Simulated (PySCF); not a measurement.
Gas-phase reaction: 2 InI3 + 2 OH → In2O + 3 I2 + H2O

Energies from PySCF, thermal terms from the rigid-rotor harmonic-oscillator model, ideal gas at 1 bar. † marks an energy on the PBE0/def2-TZVP geometry and frequencies. MP2 freezes the core. Open shells (unrestricted): OH (multiplicity 2, electronic degeneracy 4); the rest are closed-shell singlets. Spin-orbit splitting is ignored; it lowers the true energy and changes the entropy of OH. I, In: scalar-relativistic def2 core potential, no spin-orbit coupling. MP2 isn't extrapolated to the basis-set limit; its ΔH°(298 K) is 179.9 kJ in def2-SVP and 84.0 kJ in def2-TZVPP. The harmonic model lacks anharmonicity and excited electronic states, which grow with temperature; levels with a mode under 35 cm⁻¹ are left out. Soft modes under 120 cm⁻¹ make the harmonic entropy rough for InI3, In2O.

ΔH° and ΔS° at 298 K: BLYP/def2-TZVP† -55 kJ, 108 J/K; HF/def2-TZVP† 363 kJ, 108 J/K; MP2/def2-TZVPP† 84 kJ, 108 J/K; PBE/def2-TZVP† -1 kJ, 108 J/K; PBE0/def2-QZVP† 86 kJ, 108 J/K; PBE0/def2-SVP† 133 kJ, 108 J/K.

With the heat capacities included, give log10 K (1 bar) at 600, 800, 1200, 1800, 2500 K from BLYP/def2-TZVP†, HF/def2-TZVP†, MP2/def2-TZVPP†, PBE/def2-TZVP†, PBE0/def2-QZVP†, PBE0/def2-SVP†.


| T (K) | BLYP/def2-TZVP† | HF/def2-TZVP† | MP2/def2-TZVPP† | PBE/def2-TZVP† | PBE0/def2-QZVP† | PBE0/def2-SVP† |
|---|---|---|---|---|---|---|
| 600 | 10.2 | -26.2 | -1.9 | 5.5 | -2.0 | -6.2 |
| 800 | 8.9 | -18.4 | -0.2 | 5.4 | -0.3 | -3.4 |
| 1200 | 7.5 | -10.8 | 1.4 | 5.1 | 1.3 | -0.7 |
| 1800 | 6.4 | -5.7 | 2.4 | 4.9 | 2.3 | 1.0 |
| 2500 | 5.8 | -2.9 | 2.9 | 4.7 | 2.8 | 1.9 |
